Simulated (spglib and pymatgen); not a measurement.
**Mn$_{2}$B$_{4}$W structure problem**

The cell below is in an arbitrary setting: basis, origin, orientation and order of atoms are not standard.

```
Mn2B4W
1.0
    4.22175   -17.57694     7.13197
   -2.82970    -0.79931    -0.96654
    2.74196    -5.93520     1.83676
B Mn W
4 2 1
Direct
  0.03518   0.68627   0.43451
  0.45961   0.18627   0.01008
  0.75563   0.18627   0.71406
  0.18006   0.68627   0.28963
  0.29399   0.18627   0.17570
  0.92125   0.18627   0.54844
  0.60762   0.68627   0.86207
```

**Question.** Find the space group, the conventional cell and the occupied Wyckoff positions.

**Answer.** Orthorhombic, point group mmm, Pearson symbol oI14; the primitive cell holds 7 atoms. Sites, in one of the equivalent choices of origin:

Space group Immm (No. 71); a = 3.0224 Å, b = 3.0952 Å, c = 12.8748 Å, α = β = γ = 90.00°

```json
[
 {"atom": "Mn", "site": "4i", "symmetry": "mm2", "x": "0.0000", "y": "0.0000", "z": "0.1864"},
 {"atom": "B", "site": "4i", "symmetry": "mm2", "x": "0.0000", "y": "0.0000", "z": "0.3520"},
 {"atom": "B", "site": "4j", "symmetry": "mm2", "x": "0.0000", "y": "0.5000", "z": "0.0724"},
 {"atom": "W", "site": "2b", "symmetry": "mmm", "x": "0.5000", "y": "0.0000", "z": "0.0000"}
]
```

Structure: Materials Project mp-1077988, relaxed with DFT. (spglib and pymatgen; tolerance 0.01 Å.)
